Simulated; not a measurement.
# Dielectric response of KMgF3 (001), KF faces films, part 2 of 4

Wanted: ε of perovskite KMgF3 (001), KF faces by finite fields on slabs, and the band edges against the vacuum where run.

Plane-wave DFT, PBEsol, built-in PAW.

So far, gap on the k-mesh (eV): step 2 (relaxation, 12 atoms, units 2) 5.83.

### Step 3. Atoms held, 12 atoms, units 2, field 0.05 V/Å

A sawtooth potential applies the field, turning back in the middle of the vacuum. With the dipole correction the typed value is the field outside the slab. The induced dipole is small, so the SCF threshold is tight.

input.yaml

```yaml
crystal:
  lattice:
    - [3.99, 0.0, 0.0]
    - [0.0, 3.99, 0.0]
    - [0.0, 0.0, 25.98]
  atoms:
    - { symbol: K, position: [0.0, 0.0, 0.3500154504] }
    - { symbol: F, position: [0.5, 0.5, 0.3465771231] }
    - { symbol: Mg, position: [0.5, 0.5, 0.4226615589] }
    - { symbol: F, position: [0.0, 0.5, 0.4235181927] }
    - { symbol: F, position: [0.5, 0.0, 0.4235181927] }
    - { symbol: K, position: [0.0, 0.0, 0.5000000001] }
    - { symbol: F, position: [0.5, 0.5, 0.5] }
    - { symbol: Mg, position: [0.5, 0.5, 0.5773384411] }
    - { symbol: F, position: [0.0, 0.5, 0.576481807] }
    - { symbol: F, position: [0.5, 0.0, 0.576481807] }
    - { symbol: K, position: [0.0, 0.0, 0.6499845499] }
    - { symbol: F, position: [0.5, 0.5, 0.6534228771] }
kpoints:
  mp_grid: { grid: [8, 8, 1] }
hamiltonian:
  xc: pbesol
scf:
  occupations: { method: fixed }
  convergence: { dr2_threshold: 1.0e-10 }
efield:
  axis: 3
  dipole_correction: true
  ramp_position: 0.97
  ramp_width: 0.06
  amplitude: 0.05
output:
  write_potential: true
  write_density: true
  volumetric_format: npy
```

The run is started by

```console
$ dft run input.yaml --threads 4 --pin off --max-ram 12288MiB --backend cpu --events-out ev --progress --plain --runs-dir out
```

Numbers of over 12 decimals in the logs are rounded to 6 here.

Log:

```text
[...]
Crystal: 12 atoms, lattice volume = 413.604 Å³
Basis set: ecut = 420 eV, 8087 PW (Γ)
Bands: 60, of which v1, the nominal top of the filled ones, is band 48 counted from 1 (47 counted from 0)
Symmetry: 8 space group operations
k-points: 15 of 64
[...]
SCF iter   1: F=—  HF=-13999.519709 eV  |F-HF|=—  |Δ(HF+E_count)|=         —  Δρ=6.20e-2  dr2=1.70e1  ethr=3.10e-3  p=0.049 e·Å  D=2.14e-2 V/Å  ΔV_dip=-0.56 eV  dr2_dipole=4.89e-4  V_vac-E_F(+/−)=13.75/13.12 eV  ⟨swp⟩=5.6  Hψ=3048  notcnv=0  defer=141
[...]
SCF iter  12: F=-13993.734014 eV  HF=-13993.734014 eV  |F-HF|=2.36e-11  |Δ(HF+E_count)|=  4.38e-10  Δρ=1.31e-7  dr2=3.33e-11  ethr=1.00e-12  p=0.024 e·Å  D=1.06e-2 V/Å  ΔV_dip=-0.28 eV  dr2_dipole=2.95e-18  V_vac-E_F(+/−)=6.87/5.96 eV  ⟨swp⟩=15.6  Hψ=4286  notcnv=0
SCF 1 converged in 12 iterations: F = -13993.734014 eV  dr2 = 3.33e-11
[...]
SCF converged after 12 iterations
[...]
Free energy (F): -13993.734014 eV
[...]
Internal energy: -13993.734014 eV  (E = F + TS)
E sigma→0 (E₀):  -13993.734014 eV
Fermi energy:    -2.837514 eV
Dipole field:    D = 0.010645 V/Å  (p = 0.024332 e·Å, saw-weighted, corrected)
Work function:   not extracted (applied field tilts the vacuum); planar V_es + V_field profile in the machine report
[...]
--- Band table (eV; the first three rows and the last of 15) ---
  k-point 0: bands = [... 44 lower, -3.0721, -3.0721, -2.8941, -2.8941, 2.7902, 3.1656, 3.6360, 4.4838, ... 8 higher]
  k-point 1: bands = [... 44 lower, -3.0957, -3.0843, -2.9179, -2.9123, 2.9494, 3.3287, 3.7952, 4.6451, ... 8 higher]
  k-point 2: bands = [... 44 lower, -3.1523, -3.0758, -2.9747, -2.9215, 3.4037, 3.7899, 4.2565, 5.1130, ... 8 higher]
  k-point 14: bands = [... 44 lower, -3.0248, -3.0248, -2.8375, -2.8375, 6.5682, 6.5682, 6.8308, 6.8308, ... 8 higher]
```

Elapsed: 14 s, on 4 threads of Arm Neoverse V1, shared host; peak memory 0.99 GiB; 54 s of CPU time.

In the SCF lines HF is the Harris–Foulkes energy and dr2 the Hartree energy of the density residual, in eV; the loop may stop once dr2 is under the threshold and the program's other checks hold. Hψ counts applications of the Hamiltonian.

Numbers from this step:

```yaml
gap_on_the_k_mesh: 5.628 eV
dipole_along_the_normal: 0.02433 e·Å
```

The dipole is 0.0243 e·Å, and the gap on the mesh 5.628 eV.

### Step 4. Single point, 12 atoms, units 2, field -0.05 V/Å

Edit input.yaml of step 3 so:

```diff
@@ -30,3 +30,3 @@
   ramp_width: 0.06
-  amplitude: 0.05
+  amplitude: -0.05
 output:
```

Log:

```text
[...]
Crystal: 12 atoms, lattice volume = 413.604 Å³
Basis set: ecut = 420 eV, 8087 PW (Γ)
Bands: 60, of which v1, the nominal top of the filled ones, is band 48 counted from 1 (47 counted from 0)
Symmetry: 8 space group operations
k-points: 15 of 64
[...]
k-point 0: bands = [... 44 lower, -3.0721, -3.0721, -2.8941, -2.8941, 2.7902, 3.1656, 3.6360, 4.4838, ... 8 higher]
  k-point 1: bands = [... 44 lower, -3.0957, -3.0843, -2.9179, -2.9123, 2.9494, 3.3287, 3.7952, 4.6451, ... 8 higher]
  k-point 2: bands = [... 44 lower, -3.1523, -3.0758, -2.9747, -2.9215, 3.4037, 3.7899, 4.2565, 5.1130, ... 8 higher]
  k-point 14: bands = [... 44 lower, -3.0248, -3.0248, -2.8375, -2.8375, 6.5682, 6.5682, 6.8308, 6.8308, ... 8 higher]
[key lines of the parts left out:]
SCF converged after 12 iterations
Free energy (F): -13993.734014 eV
Fermi energy:    -2.837513 eV
Dipole field:    D = -0.010645 V/Å  (p = -0.024332 e·Å, saw-weighted, corrected)
```

Run time: 14 s. Hardware: 4 threads; peak memory 0.98 GiB; 54 s of CPU time.

The dipole is -0.0243 e·Å, and the gap on the mesh 5.628 eV.

### Step 5. Response with the atoms held, 12 atoms, units 2

This step: plane-wave DFT, PBEsol, built-in PAW; response to a field along the normal, atoms held.

The two fields give this film's response with the atoms held: the electronic part.

This step gave:

* equivalent conductor thickness p/(ε₀AE): 5.531 Å
* distance between the outer atoms: 7.972 Å
* thickness: 9.975 Å

Local field over the applied field, running mean. From the potentials at -0.05 and 0.05 V/Å; running mean over 3.99 Å, taken twice. Table of local field over applied field by z:

z (Å), local field over applied field and a bar from the least value:
```
      4.5      0.956 #############################
      5.0      0.977 ##############################
      5.5      0.953 #############################
      6.0      0.920 ###########################
      6.5      0.880 ########################
      7.0      0.832 #####################
      7.5      0.775 ##################
      8.0      0.712 ##############
      8.5      0.651 ###########
      9.0      0.597 ########
      9.5      0.553 #####
     10.0      0.519 ###
     10.5      0.493 ##
     11.0      0.476 #
     11.5      0.467 
     12.0      0.466 
     12.5      0.467 
     13.0      0.467 
     13.5      0.467 
     14.0      0.466 
     14.5      0.468 
     15.0      0.476 #
     15.5      0.494 ##
     16.0      0.520 ###
     16.5      0.554 #####
     17.0      0.598 ########
     17.5      0.653 ###########
     18.0      0.715 ###############
     18.5      0.777 ##################
     19.0      0.834 ######################
     19.5      0.882 ########################
     20.0      0.922 ###########################
     20.5      0.955 #############################
     21.0      0.978 ##############################
     21.5      0.953 #############################
```

Electrons, planar mean, per unit field. The induced electron density by z:

| z (Å) | induced electron density (e/Å³ per V/Å) |
| --- | --- |
| 4.5 | 9.6e-7 |
| 5.0 | 3.2e-6 |
| 5.5 | 1.1e-5 |
| 6.0 | 3.5e-5 |
| 6.5 | 1.1e-4 |
| 7.0 | 3.4e-4 |
| 7.5 | 9.9e-4 |
| 8.0 | 0.00253 |
| 8.5 | 0.00310 |
| 9.0 | 4.1e-4 |
| 9.5 | -0.00216 |
| 10.0 | -4.0e-4 |
| 10.5 | 0.00215 |
| 11.0 | -1.2e-4 |
| 11.5 | -0.00223 |
| 12.0 | 2.8e-5 |
| 12.5 | 0.00212 |
| 13.0 | -1.3e-5 |
| 13.5 | -0.00217 |
| 14.0 | 1.3e-4 |
| 14.5 | 0.00216 |
| 15.0 | 1.6e-4 |
| 15.5 | -0.00216 |
| 16.0 | 5.6e-4 |
| 16.5 | 0.00204 |
| 17.0 | -4.1e-4 |
| 17.5 | -0.00316 |
| 18.0 | -0.00246 |
| 18.5 | -9.5e-4 |
| 19.0 | -3.2e-4 |
| 19.5 | -1.1e-4 |
| 20.0 | -3.4e-5 |
| 20.5 | -1.0e-5 |
| 21.0 | -3.1e-6 |
| 21.5 | -9.2e-7 |

By hand: between -0.05 and 0.05 V/Å the dipole changes by 0.04866 e·Å, a slope of 0.4866 e·Å²/V. A perfect conductor of thickness t has p = ε₀AEt, so t = 180.95 × 0.4866 / 15.920 = 5.53 Å (e/ε₀ = 180.95 V·Å, A in Å²).

The induced dipole is that of a conductor 5.53 Å thick.

### Step 6. Field on, atoms free, 12 atoms, field 0.03 V/Å

This step: plane-wave DFT, PBEsol, built-in PAW.

Now the atoms may follow the field. A weak field makes forces of meV/Å to tens of meV/Å, so the force tolerance is set well below the usual one.

Edit input.yaml of step 4 so:

```diff
@@ -30,3 +30,6 @@
   ramp_width: 0.06
-  amplitude: -0.05
+  amplitude: 0.03
+relax:
+  f_tol: 0.0006
+  max_steps: 70
 output:
```

Log:

```text
[...]
Crystal: 12 atoms, lattice volume = 413.604 Å³
Basis set: ecut = 420 eV, 8087 PW (Γ), exchange–correlation on 54×54×360 points (8 copies of the dense FFT grid, shifted against one another)
Bands: 60, of which v1, the nominal top of the filled ones, is band 48 counted from 1 (47 counted from 0)
Symmetry: 8 space group operations
k-points: 15 of 64
[...]
SCF iter   1: F=—  HF=-13999.518736 eV  |F-HF|=—  |Δ(HF+E_count)|=         —  Δρ=6.20e-2  dr2=1.70e1  ethr=3.10e-3  p=0.029 e·Å  D=1.29e-2 V/Å  ΔV_dip=-0.33 eV  dr2_dipole=1.75e-4  V_vac-E_F(+/−)=13.63/13.26 eV  ⟨swp⟩=5.7  Hψ=3016  notcnv=0  defer=139
[...]
SCF iter  12: F=-13993.732832 eV  HF=-13993.732832 eV  |F-HF|=2.73e-11  |Δ(HF+E_count)|=  4.66e-10  Δρ=1.33e-7  dr2=3.41e-11  ethr=1.00e-12  p=0.015 e·Å  D=6.39e-3 V/Å  ΔV_dip=-0.17 eV  dr2_dipole=1.58e-15  V_vac-E_F(+/−)=6.72/6.17 eV  ⟨swp⟩=6.5  Hψ=4379  notcnv=0
SCF 1 converged in 12 iterations: F = -13993.732832 eV  dr2 = 3.41e-11
[...]
relax step   1: F+E_penalty+E_count = -13993.73283156 eV  Δ(F+E_penalty+E_count) = +0.000e0 eV  max|allowed force component| = 2.805e-2 eV/Å  Δτ_max = 0.0000 Å  (12 SCF iters, accepted)
[...]
SCF iter   8: F=-13993.732753 eV  HF=-13993.732753 eV  |F-HF|=6.00e-11  |Δ(HF+E_count)|=  4.18e-10  Δρ=1.31e-7  dr2=2.37e-11  ethr=1.00e-12  p=0.034 e·Å  D=1.50e-2 V/Å  ΔV_dip=-0.39 eV  dr2_dipole=5.48e-14  V_vac-E_F(+/−)=6.62/6.30 eV  ⟨swp⟩=6.0  Hψ=4251  notcnv=0
SCF 2 converged in 8 iterations: F = -13993.732753 eV  dr2 = 2.37e-11
[...]
relax step   2: F+E_penalty+E_count = -13993.73275329 eV  Δ(F+E_penalty+E_count) = +7.828e-5 eV  max|allowed force component| = 2.423e-2 eV/Å  Δτ_max = 0.0097 Å  (8 SCF iters, rejected (line search))
SCF iter   1: F=—  HF=-13993.732778 eV  |F-HF|=—  |Δ(HF+E_count)|=         —  Δρ=1.08e-4  dr2=1.38e-4  ethr=1.87e-6  p=0.034 e·Å  D=1.50e-2 V/Å  ΔV_dip=-0.39 eV  dr2_dipole=8.71e-5  V_vac-E_F(+/−)=6.62/6.30 eV  ⟨swp⟩=5.1  Hψ=1660  notcnv=0  defer=150
[...]
SCF iter   7: F=-13993.732971 eV  HF=-13993.732971 eV  |F-HF|=1.22e-10  |Δ(HF+E_count)|=   1.15e-9  Δρ=2.11e-7  dr2=8.98e-11  ethr=1.00e-12  p=0.024 e·Å  D=1.04e-2 V/Å  ΔV_dip=-0.27 eV  dr2_dipole=1.23e-13  V_vac-E_F(+/−)=6.68/6.23 eV  ⟨swp⟩=7.0  Hψ=4353  notcnv=0
SCF 3 converged in 7 iterations: F = -13993.732971 eV  dr2 = 8.98e-11
relax step   3: F+E_penalty+E_count = -13993.73297126 eV  Δ(F+E_penalty+E_count) = -1.397e-4 eV  max|allowed force component| = 1.009e-2 eV/Å  Δτ_max = 0.0039 Å  (7 SCF iters, accepted)
[...]
relax step   4: F+E_penalty+E_count = -13993.73296680 eV  Δ(F+E_penalty+E_count) = +4.462e-6 eV  max|allowed force component| = 5.701e-3 eV/Å  Δτ_max = 0.0009 Å  (6 SCF iters, rejected (line search))
[...]
relax step   5: F+E_penalty+E_count = -13993.73297742 eV  Δ(F+E_penalty+E_count) = -6.157e-6 eV  max|allowed force component| = 3.736e-3 eV/Å  Δτ_max = 0.0004 Å  (6 SCF iters, accepted)
SCF iter   1: F=—  HF=-13993.732739 eV  |F-HF|=—  |Δ(HF+E_count)|=         —  Δρ=1.26e-5  dr2=9.07e-7  ethr=1.84e-8  p=0.024 e·Å  D=1.07e-2 V/Å  ΔV_dip=-0.28 eV  dr2_dipole=2.12e-8  V_vac-E_F(+/−)=6.68/6.24 eV  ⟨swp⟩=2.0  Hψ=1470  notcnv=0  defer=109
[...]
SCF iter   5: F=-13993.732979 eV  HF=-13993.732979 eV  |F-HF|=2.55e-11  |Δ(HF+E_count)|=  5.42e-10  Δρ=1.63e-7  dr2=6.01e-11  ethr=1.00e-12  p=0.024 e·Å  D=1.07e-2 V/Å  ΔV_dip=-0.28 eV  dr2_dipole=1.57e-12  V_vac-E_F(+/−)=6.67/6.24 eV  ⟨swp⟩=5.1  Hψ=4779  notcnv=0
SCF 6 converged in 5 iterations: F = -13993.732979 eV  dr2 = 6.01e-11
relax step   6: F+E_penalty+E_count = -13993.73297942 eV  Δ(F+E_penalty+E_count) = -2.008e-6 eV  max|allowed force component| = 2.364e-4 eV/Å  Δτ_max = 0.0003 Å  (5 SCF iters, accepted)
NSCF: frozen V_eff on 15 k-points
the band table was solved once a step of the walk had ended and its energy, with any forces and stress, was formed, with the checks that follow a solve (5291 applications of the Hamiltonian). They found nothing against the state; the energy, forces and stress were not computed again (output.eigenvalues in the input reference)
[...]
SCF converged after 5 iterations
[...]
Free energy (F): -13993.732979 eV
[...]
Internal energy: -13993.732979 eV  (E = F + TS)
E sigma→0 (E₀):  -13993.732979 eV
Fermi energy:    -2.876838 eV
Dipole field:    D = 0.010716 V/Å  (p = 0.024494 e·Å, saw-weighted, corrected)
Work function:   not extracted (applied field tilts the vacuum); planar V_es + V_field profile in the machine report
[...]
--- Forces (eV/Å), atoms counted from 1 ---
  atom   1  K      0.00000000     0.00000000    -0.00009552
  atom   2  F     -0.00000000     0.00000000    -0.00009089
  atom   3  Mg     0.00000000     0.00000000    -0.00004534
  atom   4  F      0.00000000     0.00000000     0.00018057
  atom   5  F     -0.00000000     0.00000000     0.00018057
  atom   6  K     -0.00000000     0.00000000    -0.00019419
  atom   7  F      0.00000000     0.00000000    -0.00023586
  atom   8  Mg     0.00000000     0.00000000    -0.00002820
  atom   9  F      0.00000000     0.00000000     0.00019522
  atom  10  F     -0.00000000     0.00000000     0.00019522
  atom  11  K      0.00000000     0.00000000    -0.00000779
  atom  12  F     -0.00000000     0.00000000    -0.00004736
  max |Σ_I F_I| component: 6.44e-6 eV/Å
--- Band table (eV; the first three rows and the last of 15) ---
  k-point 0: bands = [... 44 lower, -3.0005, -3.0005, -2.9663, -2.9663, 2.9154, 3.0470, 3.7592, 4.4536, ... 8 higher]
  k-point 1: bands = [... 44 lower, -3.0257, -3.0247, -2.9896, -2.9755, 3.0778, 3.2069, 3.9190, 4.6158, ... 8 higher]
  k-point 2: bands = [... 44 lower, -3.0827, -3.0449, -3.0145, -2.9850, 3.5365, 3.6637, 4.3813, 5.0848, ... 8 higher]
  k-point 14: bands = [... 44 lower, -2.9884, -2.9884, -2.8768, -2.8768, 6.6574, 6.6574, 6.7460, 6.7460, ... 8 higher]
--- Relaxed structure (6 steps of the walk, 4 accepted, 0 SCFs on fresh bases) ---
  F+E_penalty+E_count = -13993.73297942 eV   max|allowed force component| = 2.364e-4 eV/Å
  atoms:
    - { symbol: K, position: [0, 0.0, 0.350136] }
    - { symbol: F, position: [0.5, 0.5, 0.346520] }
    - { symbol: Mg, position: [0.5, 0.5, 0.422658] }
    - { symbol: F, position: [0, 0.5, 0.423459] }
    - { symbol: F, position: [0.5, 0.0, 0.423459] }
    - { symbol: K, position: [0, 0.0, 0.500090] }
    - { symbol: F, position: [0.5, 0.5, 0.499959] }
    - { symbol: Mg, position: [0.5, 0.5, 0.577345] }
    - { symbol: F, position: [0, 0.5, 0.576432] }
    - { symbol: F, position: [0.5, 0.0, 0.576432] }
    - { symbol: K, position: [0, 0.0, 0.650127] }
    - { symbol: F, position: [0.5, 0.5, 0.653383] }
```

Run time: 42 s. Hardware: 4 threads; peak memory 0.89 GiB; 2.8 min of CPU time.

No atom moved by 0.005 Å in the relaxation.

This step gave:

```
gap on the k-mesh       : 5.792 eV
dipole along the normal : 0.02449 e·Å
```

The relaxation took 6 steps and lowered the energy by 1.5e-4 eV; the largest force on the free atoms ends at 2.4e-4 eV/Å.

The dipole is 0.0245 e·Å, and the gap on the mesh 5.792 eV.

### Step 7. Field on, atoms free, 12 atoms, field -0.03 V/Å

The opposite sign, again from the field-free geometry; the difference of the two cancels what relaxes without a field.

Edit input.yaml of step 6 so:

```diff
@@ -30,3 +30,3 @@
   ramp_width: 0.06
-  amplitude: 0.03
+  amplitude: -0.03
 relax:
```

Log:

```text
[...]
Crystal: 12 atoms, lattice volume = 413.604 Å³
Basis set: ecut = 420 eV, 8087 PW (Γ), exchange–correlation on 54×54×360 points (8 copies of the dense FFT grid, shifted against one another)
Bands: 60, of which v1, the nominal top of the filled ones, is band 48 counted from 1 (47 counted from 0)
Symmetry: 8 space group operations
k-points: 15 of 64
[...]
- { symbol: Mg, position: [0.5, 0.5, 0.422655] }
    - { symbol: F, position: [0, 0.5, 0.423567] }
    - { symbol: F, position: [0.5, 0.0, 0.423567] }
    - { symbol: K, position: [0, 0.0, 0.499911] }
    - { symbol: F, position: [0.5, 0.5, 0.500041] }
    - { symbol: Mg, position: [0.5, 0.5, 0.577342] }
    - { symbol: F, position: [0, 0.5, 0.576540] }
    - { symbol: F, position: [0.5, 0.0, 0.576540] }
    - { symbol: K, position: [0, 0.0, 0.649864] }
    - { symbol: F, position: [0.5, 0.5, 0.653480] }
[key lines of the parts left out:]
SCF converged after 7 iterations
Free energy (F): -13993.732979 eV
Fermi energy:    -2.876791 eV
Dipole field:    D = -0.010697 V/Å  (p = -0.024451 e·Å, saw-weighted, corrected)
```

Elapsed: 50 s, on 4 threads; peak memory 0.9 GiB.

No atom moved by 0.005 Å in the relaxation.

The relaxation took 7 steps and lowered the energy by 1.5e-4 eV; the largest force on the free atoms ends at 9.2e-5 eV/Å.

The dipole is -0.0245 e·Å, and the gap on the mesh 5.792 eV.

### Step 8. Response with the atoms relaxed, 12 atoms, units 2

This step: plane-wave DFT, PBEsol, built-in PAW; response to a field along the normal, atoms relaxed.

The two relaxed runs give the static response.

Numbers from this step:

| Property | Result |
| --- | --- |
| equivalent conductor thickness p/(ε₀AE) | 9.272 Å |

Local field over the applied field, running mean. From the potentials at -0.03 and 0.03 V/Å; running mean over 3.99 Å, taken twice. Table of local field over applied field by z:

| z (Å) | local field over applied field |
| --- | --- |
| 4.5 | 0.973 |
| 5.0 | 0.991 |
| 5.5 | 0.945 |
| 6.0 | 0.865 |
| 6.5 | 0.776 |
| 7.0 | 0.675 |
| 7.5 | 0.589 |
| 8.0 | 0.491 |
| 8.5 | 0.373 |
| 9.0 | 0.263 |
| 9.5 | 0.198 |
| 10.0 | 0.179 |
| 10.5 | 0.167 |
| 11.0 | 0.164 |
| 11.5 | 0.148 |
| 12.0 | 0.145 |
| 12.5 | 0.161 |
| 13.0 | 0.170 |
| 13.5 | 0.160 |
| 14.0 | 0.144 |
| 14.5 | 0.149 |
| 15.0 | 0.164 |
| 15.5 | 0.167 |
| 16.0 | 0.180 |
| 16.5 | 0.199 |
| 17.0 | 0.266 |
| 17.5 | 0.378 |
| 18.0 | 0.495 |
| 18.5 | 0.592 |
| 19.0 | 0.679 |
| 19.5 | 0.780 |
| 20.0 | 0.868 |
| 20.5 | 0.948 |
| 21.0 | 0.992 |
| 21.5 | 0.970 |

The induced dipole is that of a conductor 9.27 Å thick.

(Continued in part 3 of 4.)

[Logs are printed without paths, hosts, clocks, repeated set-up lines and the standing remarks that a program may print on its own settings, such as how far it seeks lower states.]

[Hosts, paths, dates, database ids (printed as entryN), source tags and the programs' standing remarks are cut or masked in the printed files.]

[Maps of the electrostatic potential energy from the program leave out the sawtooth potential of an applied field or a dipole correction, so their vacuum need not be flat; planar profiles and work functions include it.]
